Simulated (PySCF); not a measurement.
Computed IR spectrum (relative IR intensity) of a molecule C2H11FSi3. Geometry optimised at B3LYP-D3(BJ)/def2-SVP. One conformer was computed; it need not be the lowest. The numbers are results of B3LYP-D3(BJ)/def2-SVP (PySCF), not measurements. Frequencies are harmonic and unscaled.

Lines under 2 % of the strongest are left out, and lines within 2 cm⁻¹ are merged.

ν (cm⁻¹): 238 (vw), 602 (vw), 630 (w), 712 (m), 761 (m), 779 (m), 821 (s), 836 (m), 848 (s), 926 (vs), 937 (s), 948 (m), 951 (w), 955 (m), 958 (s), 1015 (m), 1080 (w), 1086 (s), 2217 (vs), 2221 (m), 2228 (s), 2230 (m), 2237 (m), 2241 (s), 3017 (w) (against the strongest line: vs over 80 %, s over 45 %, m over 15 %, w over 4 %, vw less)

Q: Pick the molecule that these values belong to.
A. C[C@@H]([SiH3])[SiH2][SiH2]F
B. F[C@@H]([SiH3])[SiH2]C[SiH3]
C. CC[Si](F)([SiH3])[SiH3]
D. F[SiH2]CC[SiH2][SiH3]

A: B, F[C@@H]([SiH3])[SiH2]C[SiH3]
